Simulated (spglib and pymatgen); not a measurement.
Space group P4₂/mcm (No. 132); a = 5.2651 Å, b = 5.2651 Å, c = 9.6204 Å, α = 90.00°, β = 90.00°, γ = 90.00°

| atom | site | symmetry | x | y | z |
|---|---|---|---|---|---|
| K | 2d | -42m | 0.5000 | 0.5000 | 0.2500 |
| Nb | 2a | m.mm | 0.0000 | 0.0000 | 0.0000 |
| F | 8o | ..m | 0.1840 | 0.1840 | 0.1407 |
| F | 4j | m.2m | 0.2605 | 0.2605 | 0.5000 |

Problem. Generate every atomic position in the conventional cell.

Solution. 16 atoms, in fractional coordinates:

| atom | x | y | z |
|---|---|---|---|
| K | 0.5000 | 0.5000 | 0.2500 |
| K | 0.5000 | 0.5000 | 0.7500 |
| Nb | 0.0000 | 0.0000 | 0.0000 |
| Nb | 0.0000 | 0.0000 | 0.5000 |
| F | 0.1840 | 0.1840 | 0.1407 |
| F | 0.1840 | 0.1840 | 0.8593 |
| F | 0.1840 | 0.8160 | 0.3593 |
| F | 0.1840 | 0.8160 | 0.6407 |
| F | 0.8160 | 0.1840 | 0.3593 |
| F | 0.8160 | 0.1840 | 0.6407 |
| F | 0.8160 | 0.8160 | 0.1407 |
| F | 0.8160 | 0.8160 | 0.8593 |
| F | 0.2605 | 0.2605 | 0.5000 |
| F | 0.2605 | 0.7395 | 0.0000 |
| F | 0.7395 | 0.2605 | 0.0000 |
| F | 0.7395 | 0.7395 | 0.5000 |

The structure is the DFT-relaxed one (GGA, GGA+U or r2SCAN) of Materials Project entry mp-7571. (spglib and pymatgen; tolerance 0.01 Å.)
